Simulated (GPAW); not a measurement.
Short convergence ladders for Re (P-3m1, 2 atoms in the cell)

```xyz
2
Lattice="1.3731 -2.3783 0.0000 1.3731 2.3783 0.0000 0.0000 0.0000 4.4377" Properties=species:S:1:pos:R:3 pbc="T T T"
Re     1.3731     0.7928     1.1594
Re     1.3731    -0.7928     3.3283
```

Base method: PBE, GPAW PAW datasets PBE (gpaw-data 1.0.1) (plane waves; GPAW).

Base settings: mode = pw; ecut = 600 eV; xc = PBE; kpts = 6 6 4; mesh shift (steps) = 0 0 0; occupations.name = methfessel-paxton; occupations.width = 0.1 eV; occupations.order = 0; nbands = -10; convergence.density = 1e-05 e/electron.

The count of work is k-points × plane waves × bands × iterations; it is no time. Core times come from one kind of shared machine, to one figure; runs under 30 s give none.

**The k-point mesh at a smearing width of 0.02 eV**

In this ladder: occupations.width = 0.02 eV.

| kpts | free energy less the last step's (meV/atom) | pressure (GPa) | largest difference of a force vector from the last step's (eV/Å) | count of work / last | core time / last (rough) |
|---|---|---|---|---|---|
| 5 5 3 | -19.82 | 9.45 | 0.273 | 0.011 | – |
| 7 7 4 | -3.62 | 11.57 | 0.466 | 0.027 | – |
| 10 10 6 | 1.45 | 11.60 | 0.027 | 0.088 | 0.1 |
| 15 15 8 | 0.18 | 12.05 | 0.007 | 0.21 | 0.2 |
| 18 18 10 | 0.78 | 11.94 | 0.015 | 0.36 | 0.4 |
| 27 27 15 | 0.00 | 11.88 | 0.000 | 1.0 | 1 |

Coarsest kpts that holds the free energy within 2 meV/atom of the last step, with all finer ones: 10 10 6, at 0.088 of the last step's count of work and about 0.1 of the last step's time; the step before is off by 3.6 meV/atom.

Coarsest kpts that holds the pressure within 0.2 GPa of the last step, with all finer ones: 15 15 8, at 0.21 of the last step's count of work and about 0.2 of the last step's time; the step before is off by 0.27 GPa.

Coarsest kpts that holds the forces within 0.02 eV/Å: not settled: the last two steps still differ by 0.015 eV/Å, over half the tolerance, so the ladder does not show it.

Two neighbours can agree and both be off: 7 7 4 and 10 10 6 differ by 0.03 GPa in the pressure, yet lie about 0.27 GPa from the last step.

**The width of Gaussian smearing**

In this ladder: kpts = 10 10 7.

Narrow widths need finer meshes than wide ones, so the last steps can hold mesh noise.

| occupations.width | free energy less the last step's (meV/atom) | energy extrapolated to zero width less the last step's (meV/atom) | core time / last (rough) |
|---|---|---|---|
| 1 eV | -202.61 | 8.63 | 0.8 |
| 0.5 eV | -43.99 | 6.23 | 1.0 |
| 0.3 eV | -12.68 | 2.13 | 0.6 |
| 0.1 eV | 0.00 | 0.00 | 1 |

Widest occupations.width that holds the free energy within 5 meV/atom: not settled: the last two steps still differ by 13 meV/atom, over half the tolerance, so the ladder does not show it.

Widest occupations.width that holds the energy extrapolated to zero width within 1 meV/atom: not settled: the last two steps still differ by 2.1 meV/atom, over half the tolerance, so the ladder does not show it.

The extrapolation to zero width removes most of the smearing's effect on the energy.

On the base run: the starting cell has typed, rounded lattice constants, without a prior relaxation at this level. Its lattice was rescaled by up to half a per cent. One atom was moved a little off its site on purpose. Spin polarisation is off. In the base run, with a pressure of about 12 GPa the cell is away from its equilibrium volume at this level. Without a gap this mesh is coarse (it stands for a supercell whose shortest vector is 16 Å).
